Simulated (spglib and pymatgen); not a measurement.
## BaTl3Au: one structure

The cell below is in an arbitrary setting: basis, origin, orientation and order of atoms are not standard.

```xyz
5
Lattice="1.7852 -2.5718 -6.4387 2.7120 -5.9091 3.1122 -8.4202 10.2609 -2.4526" Properties=species:S:1:pos:R:3 pbc="T T T"
Au     0.6553    -3.1400     1.2120
Ba    -2.2564     2.1786    -5.7001
Tl    -2.3637     1.2322     0.6189
Tl    -1.4711    -0.0537    -2.6005
Tl    -4.2139     4.1425    -3.0468
```

**Question.** Reduce this cell to its standard setting and name the space group.

**Answer.** Tetragonal, point group 4mm, Pearson symbol tI10; the primitive cell holds 5 atoms. Sites, in one of the equivalent choices of origin:

Space group I4mm (No. 107); a = 5.062 Å, b = 5.062 Å, c = 12.513 Å, α = 90.00°, β = 90.00°, γ = 90.00°

```tsv
atom	site	symmetry	x	y	z
Ba	2a	4mm	0.0000	0.0000	0.9954
Tl	4b	2mm.	0.0000	0.5000	0.2583
Tl	2a	4mm	0.0000	0.0000	0.6060
Au	2a	4mm	0.0000	0.0000	0.3820
```

Structure: Materials Project mp-1227345, relaxed with DFT. Worked out with spglib and pymatgen to 0.01 Å.
